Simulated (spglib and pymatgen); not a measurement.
Film: LaGeIr, I4₁md (No. 109), a = b = 4.3748 Å, c = 14.2350 Å, α = β = γ = 90.00°.

Substrate: Pt, Fm-3m (No. 225), a = b = c = 3.9432 Å, α = β = γ = 90.00°; face (111).

### Question
How well do low-index faces of LaGeIr match Pt (111)? Give a small common cell within about 3 % in length and 1 % in angle.

### Answer
Several could match; the one computed here: lattice matching after Zur and McGill, cells up to 250 Å², about 3 % in length and 1 % in angle, strain as put on the film; geometry alone, chemistry at the interface ignored.

```csv
film face,film meshes,substrate meshes,area (Å²),side 1 (Å),side 2 (Å),angle (°),strain 1 (%),strain 2 (%)
(001),8,23,154.9,10.05,15.52,82.8,+2.8,-1.6
(100),none,–,–,–,–,–,–,–
(110),5,33,222.2,14.49,16.96,64.7,+1.8,-0.4
(101),5,24,161.6,10.05,16.73,73.9,+1.3,-1.7
```

Pt: The structure is the DFT-relaxed one (GGA, GGA+U or r2SCAN) of Materials Project entry mp-126.

Structure: Materials Project mp-1077512, relaxed with DFT. Analysis: spglib and pymatgen, 0.01 Å.
